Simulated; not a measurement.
Converging the plane-wave cutoff: SnHgF₆ (R3, 8 atoms in the cell)

```yaml
crystal:
  lattice:
    - [2.62798, 1.51727, 5.12496]
    - [-2.62798, 1.51727, 5.12496]
    - [0.00000, -3.03453, 5.12496]
  atoms:
    - { symbol: Sn, position: [0.00325, 0.00325, 0.00325] }
    - { symbol: Hg, position: [0.50000, 0.50000, 0.50000] }
    - { symbol: F, position: [0.06900, 0.38652, 0.77194] }
    - { symbol: F, position: [0.93100, 0.61348, 0.22806] }
    - { symbol: F, position: [0.77194, 0.06900, 0.38652] }
    - { symbol: F, position: [0.22806, 0.93100, 0.61348] }
    - { symbol: F, position: [0.38652, 0.77194, 0.06900] }
    - { symbol: F, position: [0.61348, 0.22806, 0.93100] }
```

Method of the run: PBEsol, default PAW files made with PBE (plane waves).

Base settings: basis.ecutwfc = 420 eV; kpoints.mp_grid.grid = 4 4 4; hamiltonian.xc = pbesol; hamiltonian.pseudopotentials = {kind: paw} (the program's default PAW files); scf.occupations.method = fixed.

The second cell is the first with its lattice scaled by 0.98.

The mesh stays at the base's, so the ladder's end is converged at best in this setting alone.

The first pressure column holds the program's estimate of the finite-basis (Pulay) stress, which hides part of the cutoff error; the other is without it.

Only quantities that move along the ladder and can be compared are tabulated.

The count of work is k-points × plane waves × bands × iterations; it is no time. 

The starting cell comes from a database of computed structures (which also holds hypothetical and non-ambient phases and stackings), without a prior relaxation at this level. Its lattice was rescaled by up to half a per cent. One atom was moved a little off its site on purpose. In the base run, forces exceed 1 eV/Å.

```tsv
basis.ecutwfc	free energy less the last step's (meV/atom)	energy of the compressed cell less the first (meV/atom)	pressure (GPa)	pressure without the Pulay estimate (GPa)	largest difference of a force vector from the last step's (eV/Å)	count of work / last
145 eV	43523.33	243.25	-13.34	-1149.58	8.676	0.060
170 eV	22573.46	318.21	-0.48	-716.82	2.486	0.077
190 eV	13186.90	165.36	5.01	-476.21	3.671	0.089
210 eV	7615.69	-0.90	3.76	-309.96	2.571	0.094
230 eV	4309.06	-18.04	-0.34	-196.94	1.025	0.12
250 eV	2429.39	-15.96	-1.64	-124.28	0.329	0.12
295 eV	619.51	14.63	-0.93	-41.37	0.082	0.16
335 eV	161.50	13.35	-1.04	-14.25	0.066	0.19
380 eV	30.92	11.92	-1.14	-4.28	0.016	0.23
420 eV	6.81	11.48	-1.15	-1.84	0.005	0.27
460 eV	2.51	11.41	-1.15	-1.25	0.004	0.31
505 eV	1.93	11.36	-1.16	-1.18	0.002	0.35
565 eV	1.54	11.29	-1.17	-1.19	0.001	0.42
630 eV	1.24	11.26	-1.17	-1.18	0.001	0.49
735 eV	1.01	11.23	-1.17	-1.19	0.000	0.61
840 eV	0.47	11.22	-1.18	-1.21	0.001	0.75
1010 eV	0.00	11.21	-1.18	-1.18	0.000	1.0
```

Coarsest basis.ecutwfc that holds the forces within 0.02 eV/Å of the last step, with all finer ones: 380 eV, at 0.23 of the last step's count of work; the step before is off by 0.066 eV/Å.

Coarsest basis.ecutwfc that holds the free energy within 5 meV/atom of the last step, with all finer ones: 460 eV, at 0.31 of the last step's count of work; the step before is off by 6.8 meV/atom.

Coarsest basis.ecutwfc that holds the energy of the compressed cell less the first within 0.5 meV/atom of the last step, with all finer ones: 420 eV, at 0.27 of the last step's count of work; the step before is off by 0.71 meV/atom.

The energy difference between the two cells stays within 1 meV/atom of the last step's from 380 eV on, the total only from 840 eV on: much of the error is common to both cells and cancels.

At the lowest cutoff the pressure without the Pulay estimate lies 1150 GPa under the last step's, the usual sign of Pulay stress in an incomplete plane-wave basis.

Keys are those of the program.
